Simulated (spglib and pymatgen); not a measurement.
Space group Cmm2 (No. 35); a = 5.042 Å, b = 8.593 Å, c = 6.940 Å, α = β = γ = 90.00°

```tsv
atom	site	symmetry	x	y	z
Er	2b	mm2	0.0000	0.5000	0.9978
Er	2b	mm2	0.0000	0.5000	0.5042
Fe	2a	mm2	0.0000	0.0000	0.7172
Fe	4c	..2	0.2500	0.2500	0.2842
Fe	2a	mm2	0.0000	0.0000	0.2863
Co	4e	m..	0.0000	0.1635	0.9999
Co	4c	..2	0.2500	0.2500	0.7111
B	4e	m..	0.0000	0.1693	0.5021
```

Q: Decompose the zone-centre vibrations into irreducible representations and say which are IR or Raman active.

A: Point group mm2, 12 atoms in the primitive cell, 36 modes. Γ = 10A1 + 4A2 + 10B1 + 12B2. Acoustic: A1 + B1 + B2. IR active: 9A1 + 9B1 + 11B2. Raman active: 9A1 + 4A2 + 9B1 + 11B2. Silent: none. (Labels as in phonopy's character tables, standard setting.)

The structure is the DFT-relaxed one (GGA, GGA+U or r2SCAN) of Materials Project entry mp-1225877. By spglib and pymatgen, symprec 0.01 Å.
